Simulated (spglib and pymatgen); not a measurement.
# LuAlPd: a form to analyse

A powder of LuAlPd is hexagonal.

Simulated powder pattern, Cu Kα1, λ = 1.54056 Å (kinematic, ideal powder, no thermal factors, no anomalous dispersion; the 18 strongest lines at most, above 1 %, up to 2θ = 90°):

```json
[
 {"2θ (°)": "14.05", "I/Imax (%)": "13"},
 {"2θ (°)": "24.03", "I/Imax (%)": "17"},
 {"2θ (°)": "24.46", "I/Imax (%)": "39"},
 {"2θ (°)": "28.32", "I/Imax (%)": "29"},
 {"2θ (°)": "34.55", "I/Imax (%)": "93"},
 {"2θ (°)": "37.47", "I/Imax (%)": "100"},
 {"2θ (°)": "37.76", "I/Imax (%)": "27"},
 {"2θ (°)": "43.05", "I/Imax (%)": "32"},
 {"2θ (°)": "45.25", "I/Imax (%)": "25"},
 {"2θ (°)": "49.20", "I/Imax (%)": "20"},
 {"2θ (°)": "50.13", "I/Imax (%)": "9.8"},
 {"2θ (°)": "52.33", "I/Imax (%)": "25"},
 {"2θ (°)": "58.37", "I/Imax (%)": "29"},
 {"2θ (°)": "63.64", "I/Imax (%)": "12"},
 {"2θ (°)": "67.41", "I/Imax (%)": "16"},
 {"2θ (°)": "69.82", "I/Imax (%)": "25"},
 {"2θ (°)": "74.66", "I/Imax (%)": "18"},
 {"2θ (°)": "80.47", "I/Imax (%)": "16"}
]
```

Problem. Index the lines and give the lattice centring and cell parameters.

Solution. Centring P, a = 7.273 Å, b = 7.273 Å, c = 3.700 Å, α = 90.00°, β = 90.00°, γ = 120.00°. Lines: 14.05° (1 0 -1 0), 24.03° (0001), 24.46° (1 1 -2 0), 28.32° (2 0 -2 0), 34.55° (1 1 -2 1), 37.47° (2 0 -2 1), 37.76° (2 1 -3 0), 43.05° (3 0 -3 0), 45.25° (2 1 -3 1), 49.20° (0002), 50.13° (2 2 -4 0), 52.33° (3 1 -4 0), 58.37° (3 1 -4 1), 63.64° (2 1 -3 2), 67.41° (3 0 -3 2), 69.82° (3 2 -5 1), 74.66° (3 1 -4 2), 80.47° (5 0 -5 1). The structure behind the pattern has space group P-62m (No. 189); the lines alone need not fix it.

Structure: Materials Project mp-973629, relaxed with DFT. (spglib and pymatgen; tolerance 0.01 Å.)
